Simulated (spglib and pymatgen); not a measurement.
```xyz
10
Lattice="3.0170 -2.9849 0.0000 3.0170 2.9849 0.0000 -0.8200 0.0000 9.4819" Properties=species:S:1:pos:R:3 pbc="T T T"
Pb     4.4725     0.0000     2.1130
Pb     0.7415     0.0000     7.3689
C      2.6070    -0.7786     4.7410
C      2.6070     0.7786     4.7410
Cl     3.6625     0.0000     8.3797
Cl     1.5515     0.0000     1.1022
O      3.0429     1.3641     3.7030
O      2.1711    -1.3641     5.7789
O      2.1711     1.3641     5.7789
O      3.0429    -1.3641     3.7030
```

Problem. Find the space group, the conventional cell and the occupied Wyckoff positions.

Solution. Monoclinic, point group 2/m, Pearson symbol mS20; the primitive cell holds 10 atoms. Sites, in one of the equivalent choices of origin:

Space group C2/m (No. 12); a = 6.0340 Å, b = 5.9698 Å, c = 9.5173 Å, α = γ = 90.00°, β = 94.94°

```tsv
atom	site	symmetry	x	y	z
Pb	4i	m	0.2715	0.5000	0.2228
C	4h	2	0.5000	0.1304	0.5000
Cl	4i	m	0.2729	0.0000	0.1162
O	8j	1	0.0574	0.2715	0.3905
```

Structure: Materials Project mp-552056, relaxed with DFT. (spglib and pymatgen; tolerance 0.01 Å.)
